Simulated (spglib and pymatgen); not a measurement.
```cif
data_Ba8O20Re4
_chemical_formula_sum 'Ba8 Re4 O20'
_space_group_name_H-M_alt 'Pnma'
_space_group_IT_number 62
_space_group_name_Hall '-P 2ac 2n'
_cell_length_a 7.37515
_cell_length_b 5.72200
_cell_length_c 11.63040
_cell_angle_alpha 90.000
_cell_angle_beta 90.000
_cell_angle_gamma 90.000
loop_
_atom_site_label
_atom_site_type_symbol
_atom_site_symmetry_multiplicity
_atom_site_Wyckoff_symbol
_atom_site_fract_x
_atom_site_fract_y
_atom_site_fract_z
_atom_site_occupancy
Ba1 Ba 4 c 0.02328 0.25000 0.21515 1
Ba2 Ba 4 c 0.16467 0.75000 0.41884 1
Re1 Re 4 c 0.16934 0.75000 0.06339 1
O1 O 8 d 0.17626 0.01284 0.61627 1
O2 O 4 a 0.00000 0.00000 0.00000 1
O3 O 4 c 0.22254 0.25000 0.41087 1
O4 O 4 c 0.01860 0.75000 0.19178 1
```

### Question
How many optical modes are there at Γ, of which symmetry, and which show in IR and Raman spectra?

### Answer
Point group mmm, 32 atoms in the primitive cell, 96 modes. Γ = 13Ag + 8B1g + 13B2g + 8B3g + 11Au + 16B1u + 11B2u + 16B3u. Acoustic: B1u + B2u + B3u. IR active: 15B1u + 10B2u + 15B3u. Raman active: 13Ag + 8B1g + 13B2g + 8B3g. Silent: 11Au. (Labels as in phonopy's character tables, standard setting.)

Structure: Materials Project mp-505390, relaxed with DFT. (spglib and pymatgen; tolerance 0.01 Å.)
